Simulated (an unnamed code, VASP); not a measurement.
# Cross-check of SnTe2 between VASP and the unnamed code, part 2 of 2

One calculation is typed for both programs; each brings its own data sets. How far apart do they land? The cell is generated by rule, not measured, and may not be a known phase. The cell is taken from a series of runs on this material, whose earlier steps may have relaxed, scaled, displaced or heated it; both programs get it as it stands.

VASP 6.6.1 and the unnamed code.

So far. Step 2 (unnamed code: single point, PBE, pair 1): The run ends at a pressure of -0.02 GPa, with forces up to 0.14 eV/Å. Step 3 (VASP: single point, PBE, pair 1): The run ends at a pressure of -0.03 GPa, with forces up to 0.14 eV/Å.

The structure was built from a prototype and need not be the compound's stable phase.

## Step 5: unnamed code: single point, PBE, pair 2

Level of this step: the unnamed code beside VASP: Kohn-Sham DFT, plane waves, PBE (unnamed code).

With cell and atoms fixed, the geometry can't cause a difference; cores, projectors, grids and the points listed under the comparison can.

The cell is taken from a series of runs on this material, whose earlier steps may have relaxed, scaled, displaced or heated it; both programs get it as it stands.

The input, input.yaml:

```yaml
crystal:
  lattice:
    - [0.0, 0.0, -4.4240602484]
    - [-7.0577214653, -7.0577214653, 0.0]
    - [-7.0577214653, 7.0577214653, 0.0]
  atoms:
    - { symbol: Sn, position: [0.0, 0.4911439087, 0.4999086758] }
    - { symbol: Sn, position: [0.0, 1.0088560913, 1.0000913242] }
    - { symbol: Sn, position: [0.5, 1.0001670215, 0.4951576585] }
    - { symbol: Sn, position: [0.5, 0.4998329785, 0.0048423415] }
    - { symbol: Te, position: [0.0, 0.1971747922, 0.5076660778] }
    - { symbol: Te, position: [0.0, 0.6986865887, -0.0076660778] }
    - { symbol: Te, position: [0.0, 0.8013134113, 0.5076660778] }
    - { symbol: Te, position: [0.0, 0.3028252078, -0.0076660778] }
    - { symbol: Te, position: [0.5, -0.0140203837, 0.1975173797] }
    - { symbol: Te, position: [0.5, 0.5140203837, 0.6983440012] }
    - { symbol: Te, position: [0.5, -0.0140203837, 0.8016559988] }
    - { symbol: Te, position: [0.5, 0.5140203837, 0.3024826203] }
kpoints:
  mp_grid: { grid: [8, 4, 4] }
hamiltonian:
  xc: pbe
scf:
  occupations: { method: methfessel_paxton, width: 0.2 }
output:
  forces: true
  stress: true
  eigenvalues: true
```

Started as:

```
dft run input.yaml --threads 4 --pin off --max-ram 14336MiB --backend cpu --events-out ev --progress --plain --runs-dir out
```

Numbers of over 12 decimals in the logs are rounded to 6 here.

The log of the run:

```text
[...]
Crystal: 12 atoms, lattice volume = 440.738 Å³
Basis set: ecut = 420 eV, 8627 PW (Γ), exchange–correlation on 60×144×144 points (8 copies of the dense FFT grid, shifted against one another)
Bands: 111, of which v1, the nominal top of the filled ones, is band 92 counted from 1 (91 counted from 0)
Symmetry: 4 space group operations
[...]
k-points: 50 of 128
[...]
k-point 0: bands = [... 88 lower, 6.1189, 6.1323, 6.6558, 6.7393, 6.9408, 7.0132, 7.3432, 7.4596, ... 15 higher]
  k-point 1: bands = [... 88 lower, 6.2578, 6.2855, 6.5946, 6.6891, 6.8503, 7.0404, 7.2036, 7.4100, ... 15 higher]
  k-point 2: bands = [... 88 lower, 6.3977, 6.4110, 6.4679, 6.6330, 6.8057, 6.9552, 7.1741, 7.2905, ... 15 higher]
  k-point 49: bands = [... 88 lower, 6.3817, 6.3933, 6.4155, 6.4285, 7.7492, 7.7553, 7.7587, 7.7648, ... 15 higher]
[key lines of the parts left out:]
SCF converged after 7 iterations
Free energy (F): -79935.564964 eV
Fermi energy:    6.811312 eV
P = ⅓ Tr σ = -0.0587 GPa (-0.587 kbar)
```

Elapsed: 31 s, on 4 threads of Arm Neoverse V2, shared host; peak memory 2.2 GiB.

The run ends at a pressure of -0.06 GPa, with forces up to 0.23 eV/Å.

## Step 6: VASP: single point, PBE, pair 2

The same cell, functional, mesh and smearing now go to VASP, with its own data sets.

The input, INCAR:

```
SYSTEM = SnTe2
PREC = Accurate
ENCUT = 500
EDIFF = 1E-06
NELM = 120
ISMEAR = 1
SIGMA = 0.2
LREAL = .FALSE.
ALGO = Normal
GGA = PE
NBANDS = 64
LORBIT = 11
LWAVE = .FALSE.
LCHARG = .FALSE.
ISIF = 2
LASPH = .TRUE.
GGA_COMPAT = .FALSE.
KPAR = 2
```

The input, POSCAR:

```
SnTe2
1.0
    0.0000000000      0.0000000000     -4.4240602484
   -7.0577214653     -7.0577214653      0.0000000000
   -7.0577214653      7.0577214653      0.0000000000
Sn Te
4 8
Direct
    0.0000000000      0.4911439087      0.4999086758
    0.0000000000      0.0088560913      0.0000913242
    0.5000000000      0.0001670215      0.4951576585
    0.5000000000      0.4998329785      0.0048423415
    0.0000000000      0.1971747922      0.5076660778
    0.0000000000      0.6986865887      0.9923339222
    0.0000000000      0.8013134113      0.5076660778
    0.0000000000      0.3028252078      0.9923339222
    0.5000000000      0.9859796163      0.1975173797
    0.5000000000      0.5140203837      0.6983440012
    0.5000000000      0.9859796163      0.8016559988
    0.5000000000      0.5140203837      0.3024826203
```

The input, KPOINTS:

```
Automatic mesh
0
Gamma
8 4 4
0 0 0
```

Potentials, in the order of the species: Sn_d and Te (PBE family, release 64).

Started as:

```
mpirun -np 2 vasp_std
```

The log of the run:

```text
[... set-up lines as in an earlier step ...]
 entering main loop
       N       E                     dE             d eps       ncg     rms          rms(c)
DAV:   1     0.942750523016E+03    0.94275E+03   -0.42477E+04  6400   0.161E+03
DAV:   2     0.112208493500E+03   -0.83054E+03   -0.80670E+03  6704   0.399E+02
DAV:   3    -0.297469494051E+02   -0.14196E+03   -0.13772E+03  7448   0.171E+02
DAV:   4    -0.396347388839E+02   -0.98878E+01   -0.96746E+01  7408   0.449E+01
[...]
DAV:  12    -0.395849686163E+02   -0.17378E-04   -0.30415E-05  6216   0.181E-02    0.176E-02
DAV:  13    -0.395849768125E+02   -0.81963E-05   -0.17306E-05  6272   0.139E-02    0.386E-03
DAV:  14    -0.395849773808E+02   -0.56828E-06   -0.83280E-07  4392   0.413E-03
   1 F= -.39584977E+02 E0= -.39587126E+02  d E =0.644631E-02
```

From OUTCAR (step 6):

```text
  Total       -0.2218032     -0.2021639     -0.1584800      0.4946430      0.0000000      0.0000000
  in kB       -0.8063030     -0.7349099     -0.5761095      1.7981352      0.0000000      0.0000000
  external PRESSURE =      -0.7057741 kB  Pullay stress =       0.0000000 kB

 POSITION                                       TOTAL-FORCE (eV/Angst)
 -----------------------------------------------------------------------------------
     -6.99457      0.06186      0.00000         0.067809      0.069578      0.000000
     -0.06315     -0.06186      0.00000        -0.067809     -0.069578      0.000000
     -3.49586      3.49351     -2.21203         0.048065     -0.037548      0.000000
     -3.56186     -3.49351     -2.21203        -0.048065      0.037548      0.000000
     -4.97457      2.19136      0.00000        -0.056143      0.116667      0.000000
    -11.93475      2.07248      0.00000         0.088122     -0.076714      0.000000
     -9.23841     -2.07248      0.00000        -0.088122      0.076714      0.000000
     -9.14087      4.86636      0.00000         0.056143     -0.116667      0.000000
     -8.35279     -5.56475     -2.21203         0.184850      0.125044      0.000000
     -8.55653      1.30090     -2.21203        -0.132851     -0.170613      0.000000
    -12.61663     -1.30090     -2.21203         0.132851      0.170613      0.000000
     -5.76265     -1.49297     -2.21203        -0.184850     -0.125044      0.000000
 -----------------------------------------------------------------------------------
    total drift:                               -0.000000     -0.000000     -0.000000

  FREE ENERGIE OF THE ION-ELECTRON SYSTEM (eV)
  ---------------------------------------------------
  free  energy   TOTEN  =       -39.5849773808 eV

  energy  without entropy=      -39.5914236958  energy(sigma->0) =      -39.58712615

[... 2 parts as in an earlier step ...]

[... 1 further part left out ...]
[key lines of the parts left out:]
E-fermi :   4.3967
```

The run ends at a pressure of -0.07 GPa, with forces up to 0.22 eV/Å.

## Step 7: Side by side

What differs besides the data sets and the points named for the pairs above, as far as they apply: the data sets hold 184 valence electrons in the unnamed code (on its default PAW (the set named soft_2) files) and 104 in VASP. Total energies have different zeros and are not compared.

The two programs side by side:

| quantity | unnamed code | VASP | difference |
| --- | --- | --- | --- |
| pressure (GPa) | -0.06 | -0.07 | +0.01 |

Forces on 9 of the 12 atoms, those with the largest forces and the largest differences (eV/Å; atoms numbered as in POSCAR):

| atom | unnamed code x, y, z | VASP x, y, z |
| --- | --- | --- |
| Sn1 | 0.072, 0.072, 0.000 | 0.068, 0.070, 0.000 |
| Sn2 | -0.072, -0.072, 0.000 | -0.068, -0.070, 0.000 |
| Te5 | -0.056, 0.119, 0.000 | -0.056, 0.117, 0.000 |
| Te7 | -0.091, 0.075, 0.000 | -0.088, 0.077, 0.000 |
| Te8 | 0.056, -0.119, 0.000 | 0.056, -0.117, 0.000 |
| Te9 | 0.188, 0.125, 0.000 | 0.185, 0.125, 0.000 |
| Te10 | -0.132, -0.174, 0.000 | -0.133, -0.171, 0.000 |
| Te11 | 0.132, 0.174, 0.000 | 0.133, 0.171, 0.000 |
| Te12 | -0.188, -0.125, 0.000 | -0.185, -0.125, 0.000 |

The forces differ by 2.0 meV/Å r.m.s., which is 2.3 % of the r.m.s. force of 0.088 eV/Å (both taken over all components).

## Step 8: What came out

```yaml
r_m_s_force_difference_single_point_pbe_pair_1: 1.6 meV/Å
r_m_s_force_difference_single_point_pbe_pair_2: 2.0 meV/Å
```

What this shows: The r.m.s. force difference is 2.0 meV/Å (single point, PBE, pair 2), within the 12 meV/Å picked in this series as the mark of a large difference. The data sets hold unlike numbers of valence electrons (184 in the unnamed code and 104 in VASP), so part of the differences may come from the potentials. How closely two codes agree says nothing of how well the functional describes the real material.

[Lines on the potential files, build, host, timing and source positions are cut from VASP's logs without a mark.]

[Logs are printed without paths, hosts, clocks, repeated set-up lines and the standing remarks that a program may print on its own settings, such as how far it seeks lower states.]

[Hosts, paths, dates, database ids (printed as entryN), source tags and the programs' standing remarks are cut or masked in the printed files.]

[VASP runs that did not converge can be left out without a line of their own.]
